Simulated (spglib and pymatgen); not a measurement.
Space group P6₃/mmc (No. 194); a = b = 4.042 Å, c = 8.031 Å, α = β = 90.00°, γ = 120.00°

```json
[
 {"atom": "Ce", "site": "2c", "symmetry": "-6m2", "x": "0.3333", "y": "0.6667", "z": "0.2500"},
 {"atom": "H", "site": "2d", "symmetry": "-6m2", "x": "0.6667", "y": "0.3333", "z": "0.2500"},
 {"atom": "Se", "site": "2a", "symmetry": "-3m.", "x": "0.0000", "y": "0.0000", "z": "0.0000"}
]
```

**Question.** Compute the powder pattern for neutron radiation (λ = 1.5401 Å).

**Answer.** Simulated powder pattern, neutron, λ = 1.5401 Å (kinematic, ideal powder, no thermal factors, coherent scattering alone; the 30 strongest lines at most, above 1 %, up to 2θ = 90°):

| 2θ (°) | I/Imax (%) | hkl |
|---|---|---|
| 22.11 | 22 | (0002) |
| 25.42 | 59 | (1 0 -1 0) |
| 27.77 | 100 | (1 0 -1 1) |
| 33.93 | 90 | (1 0 -1 2) |
| 42.46 | 46 | (1 0 -1 3) |
| 44.79 | 31 | (1 1 -2 0) |
| 45.10 | 10 | (0004) |
| 50.50 | 29 | (1 1 -2 2) |
| 52.20 | 16 | (2 0 -2 0) |
| 52.48 | 32 | (1 0 -1 4) |
| 53.52 | 31 | (2 0 -2 1) |
| 57.36 | 36 | (2 0 -2 2) |
| 63.42 | 24 | (2 0 -2 3) |
| 63.67 | 24 | (1 0 -1 5) |
| 65.45 | 34 | (1 1 -2 4) |
| 70.24 | 2.9 | (0006) |
| 71.18 | 20 | (2 1 -3 0) |
| 71.42 | 20 | (2 0 -2 4) |
| 72.29 | 40 | (2 1 -3 1) |
| 75.58 | 50 | (2 1 -3 2) |
| 76.04 | 25 | (1 0 -1 6) |
| 80.96 | 35 | (2 1 -3 3) |
| 81.19 | 17 | (2 0 -2 5) |
| 82.59 | 13 | (3 0 -3 0) |
| 86.82 | 14 | (3 0 -3 2) |
| 87.26 | 14 | (1 1 -2 6) |
| 88.37 | 32 | (2 1 -3 4) |
| 89.87 | 16 | (1 0 -1 7) |

Coordinates from mp-24011 of the Materials Project (computed, not measured). By spglib and pymatgen, symprec 0.01 Å.
